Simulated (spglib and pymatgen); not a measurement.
Space group P2₁2₁2₁ (No. 19); a = 6.069 Å, b = 7.420 Å, c = 10.063 Å, α = 90.00°, β = 90.00°, γ = 90.00°

| atom | site | symmetry | x | y | z |
|---|---|---|---|---|---|
| Sr | 4a | 1 | 0.0190 | 0.2511 | 0.2910 |
| Ge | 4a | 1 | 0.4760 | 0.4624 | 0.4128 |
| Pb | 4a | 1 | 0.0656 | 0.0617 | 0.9089 |
| O | 4a | 1 | 0.0448 | 0.9388 | 0.4310 |
| O | 4a | 1 | 0.7517 | 0.0514 | 0.1741 |
| O | 4a | 1 | 0.3947 | 0.2366 | 0.4509 |
| O | 4a | 1 | 0.2115 | 0.0125 | 0.6927 |

Primitive lattice vectors (Å):
```
 6.0687   0.0000   0.0000
 0.0000   7.4199   0.0000
 0.0000   0.0000  10.0629
```

Compute the reciprocal basis b1, b2, b3 (a_i·b_j = 2π δ_ij).

rows in 1/Å:
```
1.0353  0.0000  0.0000
0.0000  0.8468  0.0000
0.0000  0.0000  0.6244
```

Zone volume 0.5474 Å⁻³.

How many irreducible k-points remain of a Γ-centred 4×4×4 mesh, with time reversal?

27 of 64.

Structure: Materials Project mp-1192743, relaxed with DFT. Analysis: spglib and pymatgen, 0.01 Å.
